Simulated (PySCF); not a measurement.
Gas-phase reaction: 3 InHCl2 = InH3 + 2 Cl + 2 InCl2

Method: PySCF energies plus ideal-gas RRHO corrections (1 bar). † marks an energy on the PBE0/def2-TZVP geometry and frequencies; other levels use their own. Open shells (unrestricted): Cl (multiplicity 2), InCl2 (multiplicity 2); the rest are closed-shell singlets. Spin-orbit splitting is ignored; it lowers the true energy and changes the entropy of Cl. In: scalar-relativistic def2 core potential, no spin-orbit coupling. InHCl2, InH3, InCl2: computed as isolated molecules; such fragments, hydroxides, amides, oligomers or adducts are transient or little studied in the gas.

r2SCAN/def2-TZVP† gives ΔH°(298 K) = 763 kJ.

Problem. What do HF/def2-TZVP†, PBE0/def2-TZVP, PBE/def2-TZVP† give?

Solution. HF/def2-TZVP†: 577 kJ; PBE0/def2-TZVP: 756 kJ; PBE/def2-TZVP†: 749 kJ. For scale, ΔH°(298 K) is 763 kJ at this level, 785 kJ at ωB97M-V/def2-TZVP†, and runs from 577 to 866 kJ over the 18 levels computed.
